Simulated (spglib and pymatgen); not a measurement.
Here is the system:

```
Ce3Ta(ClO2)3
1.0
    9.32175     0.00000     0.00000
   -4.66087     8.07287     0.00000
    0.00000     0.00000     5.41006
Ce Ta Cl O
6 2 6 12
Cartesian
  5.91334   0.73010   1.35251
 -1.25247   7.34277   4.05754
  2.32438   5.48615   4.05754
  2.33649   2.58672   1.35251
  5.73279   4.75605   1.35251
 -1.07192   3.31682   4.05754
  0.00000   5.38191   1.35251
  4.66087   2.69096   4.05754
  3.29505   6.54806   1.35251
  1.36583   1.52481   4.05754
  5.29849   6.12762   4.05754
 -0.63761   1.94525   1.35251
 -2.65744   7.65244   1.35251
  7.31831   0.42044   4.05754
  0.53106   6.81947   2.64319
  4.12982   1.25340   2.76687
  3.68144   3.86964   5.34822
  0.97943   4.20323   0.06184
 -1.51049   5.12304   2.64319
  6.17136   2.94983   2.76687
  4.12982   1.25340   5.34822
  0.53106   6.81947   0.06184
  0.97943   4.20323   2.64319
  3.68144   3.86964   2.76687
  6.17136   2.94983   5.34822
 -1.51049   5.12304   0.06184
```

Problem. What is the symmetry of this crystal? Give space group, standard cell and sites.

Solution. Hexagonal, point group 6/m, Pearson symbol hP26; the primitive cell holds 26 atoms. Sites, in one of the equivalent choices of origin:

Space group P6₃/m (No. 176); a = 9.322 Å, b = 9.322 Å, c = 5.410 Å, α = 90.00°, β = 90.00°, γ = 120.00°

| atom | site | symmetry | x | y | z |
|---|---|---|---|---|---|
| Ce | 6h | m.. | 0.4109 | 0.3204 | 0.2500 |
| Ta | 2c | -6.. | 0.3333 | 0.6667 | 0.2500 |
| Cl | 6h | m.. | 0.0521 | 0.2410 | 0.2500 |
| O | 12i | 1 | 0.1553 | 0.6346 | 0.0114 |

Coordinates from mp-558609 of the Materials Project (computed, not measured). Analysis: spglib and pymatgen, 0.01 Å.
